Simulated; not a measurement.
HCl$_{5}$Si$_{2}$, charge -1, doublet, at a GFN2-xTB geometry (a state made from the parent by changing its charge; the spin is typed, not shown lowest) (a gas-phase anion, which may not be bound at this level). Base run: the program with PBE/STO-3G.

Here is a job for the program.
Input for the program:
```yaml
crystal:
  periodic: [false, false, false]
  atoms:
    - {symbol: Cl, position_ang: [2.00365584, -1.98281306, 0.40230230]}
    - {symbol: Si, position_ang: [1.45854084, -0.23801100, -0.60294710]}
    - {symbol: Cl, position_ang: [2.52260769, 1.26642495, 0.37503303]}
    - {symbol: Si, position_ang: [-0.71568599, 0.11546027, 0.13756607]}
    - {symbol: Cl, position_ang: [-2.36389574, 0.39125038, 1.63251723]}
    - {symbol: Cl, position_ang: [-1.19921545, 1.84676926, -0.97595558]}
    - {symbol: Cl, position_ang: [-1.71731132, -1.39710933, -0.94873129]}
    - {symbol: H, position_ang: [2.42073467, -0.40116737, -1.73248226]}
basis:
  gaussian:
    orbitals: STO-3G
hamiltonian:
  xc: pbe
total_charge: -1
magnetization: {spin_polarized: true, initial_magnetization: 1}
```

The bond that is stretched is that between atoms 1 and 2. A test that says stable can miss a lower solution.

Each row names what was changed in the base input (with any setting that the change needs).

| change | ΔE vs base (mEh) | <S^2> | stability test says |
|---|---|---|---|
| base | 0.000 | 0.752 | minimum |
| spin_polarized = on; lower_state_search = off | 0.000 | 0.752 | undecided (no full test) |
| spin_polarized = on; lower_state_search = standard | 0.000 | 0.752 | minimum |
| bond × 1.25 | 31.240 | 0.752 | minimum |
| spin_polarized = on; lower_state_search = off; bond × 1.25 | 31.240 | 0.752 | undecided (no full test) |
| spin_polarized = on; lower_state_search = standard; bond × 1.25 | 31.240 | 0.752 | minimum |
| bond × 1.5 | 86.015 | 0.754 | minimum |
| spin_polarized = on; lower_state_search = off; bond × 1.5 | 86.015 | 0.754 | undecided (no full test) |
| spin_polarized = on; lower_state_search = standard; bond × 1.5 | 86.015 | 0.754 | minimum |
| bond × 1.8 | 122.3 | 1.024 | minimum |
| spin_polarized = on; lower_state_search = off; bond × 1.8 | 122.3 | 1.024 | undecided (no full test) |
| spin_polarized = on; lower_state_search = standard; bond × 1.8 | 122.3 | 1.024 | minimum |
| bond × 2.2 | 132.1 | 1.220 | minimum |
| spin_polarized = on; lower_state_search = off; bond × 2.2 | 132.1 | 1.220 | undecided (no full test) |
| spin_polarized = on; lower_state_search = standard; bond × 2.2 | 132.1 | 1.220 | minimum |
| bond × 3.0 | 132.3 | 1.252 | minimum |
| spin_polarized = on; lower_state_search = off; bond × 3.0 | 132.3 | 1.252 | undecided (no full test) |
| spin_polarized = on; lower_state_search = standard; bond × 3.0 | 132.3 | 1.252 | minimum |

A gas-phase anion may not be bound at this level; its values then depend on the basis.

On stretching, the SCF can end on different states; <S^2> shows the spin contamination of each.
